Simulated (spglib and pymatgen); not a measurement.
Total pair distribution g(r) of the ideal crystal, all pairs weighted alike, broadened by a Gaussian of σ = 0.08 Å:

(r (Å), g(r)): (1.3, 0.00); (1.4, 0.04); (1.5, 0.69); (1.6, 2.87); (1.7, 2.90); (1.8, 0.78); (1.9, 0.06); (2.0, 0.00); (2.1, 0.01); (2.2, 0.11); (2.3, 0.24); (2.4, 0.11); (2.5, 0.12); (2.6, 0.87); (2.7, 1.92); (2.8, 1.07); (2.9, 0.21); (3.0, 0.69); (3.1, 1.89); (3.2, 2.27); (3.3, 2.09); (3.4, 1.59); (3.5, 0.62); (3.6, 0.77); (3.7, 1.00); (3.8, 0.87); (3.9, 1.23); (4.0, 0.96); (4.1, 0.47); (4.2, 0.40); (4.3, 0.49); (4.4, 0.59); (4.5, 0.52); (4.6, 0.64); (4.7, 1.27); (4.8, 1.49); (4.9, 1.30); (5.0, 1.25); (5.1, 1.40); (5.2, 1.18); (5.3, 0.68); (5.4, 0.77); (5.5, 1.14); (5.6, 0.91); (5.7, 0.99); (5.8, 1.41); (5.9, 0.97); (6.0, 0.77)

Task: Pick the candidate that matches the pair distribution.
(A) PdSeO4, C2/c (No. 15), a = 8.0589 Å, b = 5.6510 Å, c = 8.0069 Å, α = γ = 90.00°, β = 95.75°
(B) Cs2GeSe3, C2/m (No. 12), a = 14.4378 Å, b = 7.5057 Å, c = 10.4735 Å, α = γ = 90.00°, β = 124.59°
(C) Cs3(SeO4)2, C2/m (No. 12), a = 10.8730 Å, b = 6.3895 Å, c = 8.2086 Å, α = γ = 90.00°, β = 110.60°
(D) Cs3VSe4, I-43m (No. 217), a = b = c = 8.6077 Å, α = β = γ = 90.00°

Result: C, Cs3(SeO4)2, C2/m (No. 12), a = 10.8730 Å, b = 6.3895 Å, c = 8.2086 Å, α = γ = 90.00°, β = 110.60°

Other candidates: PdSeO4, DFT-relaxed, Materials Project mp-561490; Cs2GeSe3, DFT-relaxed, Materials Project mp-1102254; Cs3VSe4, DFT-relaxed, Materials Project mp-1120763.

Structure: Materials Project mp-1214772, relaxed with DFT. (spglib and pymatgen; tolerance 0.01 Å.)
